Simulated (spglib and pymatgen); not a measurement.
MgPdF6: a form to analyse

```
CELL_PARAMETERS angstrom
      2.46565     1.42354     4.50999
     -2.46565     1.42354     4.50999
      0.00000    -2.84709     4.50999
ATOMIC_POSITIONS crystal
  Mg 0.50000 0.50000 0.50000
  Pd 0.00000 0.00000 0.00000
  F  0.89967 0.61095 0.24259
  F  0.10033 0.38905 0.75741
  F  0.24259 0.89967 0.61095
  F  0.75741 0.10033 0.38905
  F  0.61095 0.24259 0.89967
  F  0.38905 0.75741 0.10033
```

### Question
Give the reciprocal lattice vectors (with 2π) and the volume of the Brillouin zone.

### Answer
rows in 1/Å:
```
 1.2741   0.7356   0.4644
-1.2741   0.7356   0.4644
 0.0000  -1.4713   0.4644
```

Zone volume 2.612 Å⁻³.

### Question
How many irreducible k-points remain of a Γ-centred 8×8×8 mesh, with time reversal?

### Answer
90 of 512.

### Question
Which high-symmetry points and path would a band plot use?

### Answer
This is not unique; one that fits is the path of Hinuma et al. (seekpath, lattice type hR1): Γ–T, T–H_2, H_0–L, L–Γ, Γ–S_0, S_2–F, F–Γ.

```csv
point,k1,k2,k3
Γ,0.0000,0.0000,0.0000
T,0.5000,0.5000,0.5000
H_2,0.7669,0.2331,0.5000
H_0,0.5000,-0.2331,0.2331
L,0.5000,0.0000,0.0000
S_0,0.3665,-0.3665,0.0000
S_2,0.6335,0.0000,0.3665
F,0.5000,0.0000,0.5000
```

Coordinates from mp-7921 of the Materials Project (computed, not measured). Worked out with spglib and pymatgen to 0.01 Å.
